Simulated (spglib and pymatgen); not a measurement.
## EuZnGe in P6₃mc

```cif
data_Eu2Ge2Zn2
_chemical_formula_sum 'Eu2 Zn2 Ge2'
_space_group_name_H-M_alt 'P63mc'
_space_group_IT_number 186
_space_group_name_Hall 'P 6c -2c'
_cell_length_a 4.50269
_cell_length_b 4.50269
_cell_length_c 7.67962
_cell_angle_alpha 90.000
_cell_angle_beta 90.000
_cell_angle_gamma 120.000
loop_
_atom_site_label
_atom_site_type_symbol
_atom_site_symmetry_multiplicity
_atom_site_Wyckoff_symbol
_atom_site_fract_x
_atom_site_fract_y
_atom_site_fract_z
_atom_site_occupancy
Eu1 Eu 2 a 0.00000 0.00000 0.00270 1
Zn1 Zn 2 b 0.33333 0.66667 0.27748 1
Ge1 Ge 2 b 0.66667 0.33333 0.21983 1
```

Do the factor-group analysis of the Γ-point phonons.

Point group 6mm, 6 atoms in the primitive cell, 18 modes. Γ = 3A1 + 3B1 + 3E1 + 3E2. Acoustic: A1 + E1. IR active: 2A1 + 2E1. Raman active: 2A1 + 2E1 + 3E2. Silent: 3B1. (Labels as in phonopy's character tables, standard setting.)

Structure: Materials Project mp-1077099, relaxed with DFT. Analysis: spglib and pymatgen, 0.01 Å.
